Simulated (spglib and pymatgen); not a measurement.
Space group Cmcm (No. 63); a = 3.973 Å, b = 10.302 Å, c = 5.689 Å, α = β = γ = 90.00°

| atom | site | symmetry | x | y | z |
|---|---|---|---|---|---|
| Dy | 4c | m2m | 0.0000 | 0.6948 | 0.2500 |
| Al | 4a | 2/m.. | 0.0000 | 0.0000 | 0.0000 |
| Si | 4c | m2m | 0.0000 | 0.4010 | 0.2500 |

Problem. Expand the sites to the full conventional cell.

Solution. 12 atoms, in fractional coordinates:

```json
[
 {"atom": "Dy", "x": "0.0000", "y": "0.3052", "z": "0.7500"},
 {"atom": "Dy", "x": "0.0000", "y": "0.6948", "z": "0.2500"},
 {"atom": "Dy", "x": "0.5000", "y": "0.1948", "z": "0.2500"},
 {"atom": "Dy", "x": "0.5000", "y": "0.8052", "z": "0.7500"},
 {"atom": "Al", "x": "0.0000", "y": "0.0000", "z": "0.0000"},
 {"atom": "Al", "x": "0.0000", "y": "0.0000", "z": "0.5000"},
 {"atom": "Al", "x": "0.5000", "y": "0.5000", "z": "0.0000"},
 {"atom": "Al", "x": "0.5000", "y": "0.5000", "z": "0.5000"},
 {"atom": "Si", "x": "0.0000", "y": "0.4010", "z": "0.2500"},
 {"atom": "Si", "x": "0.0000", "y": "0.5990", "z": "0.7500"},
 {"atom": "Si", "x": "0.5000", "y": "0.0990", "z": "0.7500"},
 {"atom": "Si", "x": "0.5000", "y": "0.9010", "z": "0.2500"}
]
```

Structure: Materials Project mp-1206330, relaxed with DFT. (spglib and pymatgen; tolerance 0.01 Å.)
